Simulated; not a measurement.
# Refining one setting for Ga2O3 (P1, 10 atoms in the cell)

```
CELL_PARAMETERS angstrom
      2.49870     1.44263     4.48355
     -2.49870     1.44263     4.48355
      0.00000    -2.88525     4.48355
ATOMIC_POSITIONS crystal
  Ga 0.84910 0.85439 0.85723
  Ga 0.14607 0.14389 0.14507
  Ga 0.64550 0.64939 0.63921
  Ga 0.35877 0.35212 0.35488
  O  0.74426 0.44811 0.05839
  O  0.25375 0.55445 0.95041
  O  0.05608 0.74970 0.45115
  O  0.94915 0.24472 0.55314
  O  0.44624 0.05174 0.74475
  O  0.55108 0.95149 0.24576
```

Level of theory: HSE06, PAW files made with PBE (plane waves).

The starting cell comes from a database of computed structures (which also holds hypothetical and non-ambient phases and stackings), without a prior relaxation at this level. Its atoms were displaced at random from the sites of space group no. 167. The program's pressure includes its estimate of the finite-basis (Pulay) stress.

Held fixed: basis.ecutwfc = 420 eV; hamiltonian.xc = hse06; hamiltonian.pseudopotentials = {kind: paw} (the program's default PAW files); scf.occupations.method = fermi_dirac; scf.occupations.width = 0.02 eV.

ΔF is the free energy per atom less that of the last row (4 4 4).

```
kpoints.mp_grid.grid  ΔF (meV/atom)  pressure (GPa)  largest force (eV/Å)  gap on the mesh (eV)  k-points  iterations  rough core time (s)
--------------------  -------------  --------------  --------------------  --------------------  --------  ----------  -------------------
1 1 1                         215.3           -4.41                 0.864                 4.974         1          20                    5
2 2 2                           8.4           -1.56                 0.690                 4.704         8          19                   30
3 3 3                          0.42           -1.35                 0.693                 4.618        14          19                   80
4 4 4                          0.00           -1.32                 0.693                 4.593        36          19                  200
```

Pressure within 1 GPa of the last row: from kpoints.mp_grid.grid = 2 2 2 on; the one before it is off by 3.1 GPa. The value it settles on is -1.3 GPa at this level of theory and with the other settings as held.

The gap is read on the k-point mesh of the run and can differ from the gap over the whole zone at this level.

Keys are those of the program.
